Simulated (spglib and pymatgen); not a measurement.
# CsReO$_{4}$: one structure

```
CsReO4
1.0
   -2.95207     2.95207     7.37451
    2.95207    -2.95207     7.37451
    2.95207     2.95207    -7.37451
Cs Re O
2 2 8
Cartesian
  0.00000   2.95207   3.68725
  0.00000   0.00000   0.00000
  0.00000   0.00000   7.37451
  2.95207   0.00000   3.68725
  2.95207  -1.42987   4.68370
  1.42987   0.00000   8.37095
  2.95208   1.42987   4.68370
  1.52221   2.95207   0.99644
  0.00000   1.42987   6.37806
  4.38194   0.00000   2.69081
  2.95207   1.52221  -0.99644
  1.52221   0.00000   2.69081
```

Give the reciprocal lattice vectors (with 2π) and the volume of the Brillouin zone.

rows in 1/Å:
```
0.0000  1.0642  0.4260
1.0642  0.0000  0.4260
1.0642  1.0642  0.0000
```

Zone volume 0.9649 Å⁻³.

Reduce the Γ-centred 6×6×6 Monkhorst–Pack mesh by symmetry and time reversal: how many points are left?

30 of 216.

The structure is the DFT-relaxed one (GGA, GGA+U or r2SCAN) of Materials Project entry mp-505130. By spglib and pymatgen, symprec 0.01 Å.
